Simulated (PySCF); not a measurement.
Gas-phase reaction: 2 HCOOH + 2 CH3OH ⇌ 3 O2 + 4 CH3

Computed with PySCF and rigid-rotor harmonic-oscillator thermochemistry at 1 bar. The comparison is the NASA 1993 polynomial table, which mixes measured and estimated data. † marks an energy on the PBE0/def2-TZVP geometry and frequencies; other levels use their own. CCSD(T) freezes the core. 6-31G* has spherical d functions here. Open shells (unrestricted): O2 (multiplicity 3), CH3 (multiplicity 2); the rest are closed-shell singlets. B3LYP is the form with VWN-RPA correlation. CCSD(T) isn't extrapolated to the basis-set limit; its ΔH°(298 K) is 1640.9 kJ in def2-SVP and 1698.8 kJ in def2-TZVPP. The harmonic model lacks anharmonicity and excited electronic states, which grow with temperature; levels with a mode under 35 cm⁻¹ are left out. Internal rotation in HCOOH, CH3OH is treated as a harmonic vibration of one conformer, which makes the entropy rough.

log10 K (1 bar standard state):

```tsv
T (K)	table	B3LYP/6-31G*	CCSD(T)/def2-SVP†	CCSD(T)/def2-TZVPP†	HF/6-31G*	PBE/def2-TZVP†
1000	-68.7	-58.7	-62.8	-65.8	-40.7	-62.3
1400	-42.6	-35.1	-38.2	-40.3	-22.0	-37.8
1600	-34.4	-27.8	-30.5	-32.4	-16.1	-30.2
1800	-28.1	-22.1	-24.6	-26.2	-11.6	-24.3
2000	-23.1	-17.6	-19.8	-21.3	-8.0	-19.6
```
Ten kJ in ΔG° is worth 0.52 decades in K at 1000 K and 0.26 at 2000 K.
